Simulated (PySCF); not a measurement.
Gas-phase reaction: 2 WF5OH + WO3 + F2 ⇌ 3 WOF4 + H2O2

Computed with PySCF (xtb for GFN2) and rigid-rotor harmonic-oscillator thermochemistry at 1 bar. † marks an energy on the PBE0/def2-TZVP geometry and frequencies; other levels use their own. CCSD(T) freezes the core. All species are closed-shell singlets. B3LYP is the form with VWN-RPA correlation. W: scalar-relativistic def2 core potential, no spin-orbit coupling. WF5OH: computed as isolated molecules; such fragments, hydroxides, amides, oligomers or adducts are transient or little studied in the gas. CCSD(T) isn't extrapolated to the basis-set limit. Warning, large T1 diagnostic: WF5OH, WO3, WOF4 (CCSD(T)/def2-SVP†). Warning, point group unlike the PBE0 one: H2O2, WF5OH (GFN2-xTB).

```tsv
level	ΔH°(298 K), kJ
B3LYP/def2-TZVP†	-618
BLYP/def2-TZVP†	(withheld)
CCSD(T)/def2-SVP†	-628
GFN2-xTB	-396
PBE/def2-SVP	-577
PBE0/def2-QZVP†	-641
PBE0/def2-TZVP	(withheld)
ωB97M-V/def2-TZVP†	(withheld)
ωB97X-V/def2-TZVP†	(withheld)
```

Some entries are withheld; supply them.


- BLYP/def2-TZVP†, ΔH°(298 K), kJ: -590
- PBE0/def2-TZVP, ΔH°(298 K), kJ: -622
- ωB97M-V/def2-TZVP†, ΔH°(298 K), kJ: -635
- ωB97X-V/def2-TZVP†, ΔH°(298 K), kJ: -643
